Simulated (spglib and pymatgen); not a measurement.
Film: EuAlSi, P-6m2 (No. 187), a = b = 4.2153 Å, c = 4.4867 Å, α = β = 90.00°, γ = 120.00°.

Substrate: Si, Fd-3m, origin choice 1 (No. 227), a = b = c = 5.4437 Å, α = β = γ = 90.00°; face (111).

Find a small coincidence cell for low-index faces of EuAlSi on Si (111), and its misfit.

One answer among several that fit: lattice matching after Zur and McGill, cells up to 250 Å², about 3 % in length and 1 % in angle, strain as put on the film; geometry alone, chemistry at the interface ignored.

```tsv
film face	film meshes	substrate meshes	area (Å²)	side 1 (Å)	side 2 (Å)	angle (°)	strain 1 (%)	strain 2 (%)
(001)	13	16	205.3	15.40	15.40	60.0	+1.3	+1.3
(100)	8	12	154.0	10.18	15.40	79.1	+2.7	-0.7
(110)	none	–	–	–	–	–	–	–
(101)	none	–	–	–	–	–	–	–
```

Si: Coordinates from mp-149 of the Materials Project (computed, not measured).

The structure is the DFT-relaxed one (GGA, GGA+U or r2SCAN) of Materials Project entry mp-1225173. By spglib and pymatgen, symprec 0.01 Å.
